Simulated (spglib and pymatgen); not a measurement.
Cs3CrF7 structure problem

This cell was written in a non-standard basis with a shifted origin.

```cif
data_Cr2Cs6F14
_chemical_formula_sum 'Cr2 Cs6 F14'
_space_group_name_H-M_alt 'P 1'
_space_group_IT_number 1
_cell_length_a 6.37515
_cell_length_b 8.51846
_cell_length_c 8.51846
_cell_angle_alpha 90.000
_cell_angle_beta 90.000
_cell_angle_gamma 90.000
loop_
_space_group_symop_operation_xyz
  'x, y, z'
loop_
_atom_site_label
_atom_site_type_symbol
_atom_site_fract_x
_atom_site_fract_y
_atom_site_fract_z
_atom_site_occupancy
Cr1 Cr 0.38306 0.64809 0.31748 1
Cr2 Cr 0.38306 0.14809 0.81748 1
Cs1 Cs 0.88306 0.34143 0.01082 1
Cs2 Cs 0.88306 0.95475 0.62414 1
Cs3 Cs 0.88306 0.45475 0.51082 1
Cs4 Cs 0.38306 0.14809 0.31748 1
Cs5 Cs 0.38306 0.64809 0.81748 1
Cs6 Cs 0.88306 0.84143 0.12414 1
F1 F 0.38306 0.99428 0.66368 1
F2 F 0.59372 0.53937 0.20876 1
F3 F 0.17240 0.53937 0.20876 1
F4 F 0.59372 0.75681 0.42620 1
F5 F 0.88306 0.14809 0.31748 1
F6 F 0.38306 0.49428 0.47129 1
F7 F 0.38306 0.80189 0.16368 1
F8 F 0.17240 0.75681 0.42620 1
F9 F 0.38306 0.30189 0.97129 1
F10 F 0.59372 0.25681 0.70876 1
F11 F 0.17240 0.03937 0.92620 1
F12 F 0.17240 0.25681 0.70876 1
F13 F 0.59372 0.03937 0.92620 1
F14 F 0.88306 0.64809 0.81748 1
```

Question: What is the symmetry of this crystal? Give space group, standard cell and sites.

Answer: Tetragonal, point group 4/mmm, Pearson symbol tP22; the primitive cell holds 22 atoms. Sites, in one of the equivalent choices of origin:

Space group P4/mbm (No. 127); a = b = 8.5185 Å, c = 6.3751 Å, α = β = γ = 90.00°

```tsv
atom	site	symmetry	x	y	z
Cs	4h	m.2m	0.3067	0.1933	0.5000
Cs	2a	4/m..	0.0000	0.0000	0.0000
Cr	2d	m.mm	0.0000	0.5000	0.0000
F	4g	m.2m	0.3462	0.1538	0.0000
F	8k	..m	0.1087	0.3913	0.2107
F	2b	4/m..	0.5000	0.5000	0.5000
```

The structure is the DFT-relaxed one (GGA, GGA+U or r2SCAN) of Materials Project entry mp-614724. Worked out with spglib and pymatgen to 0.01 Å.
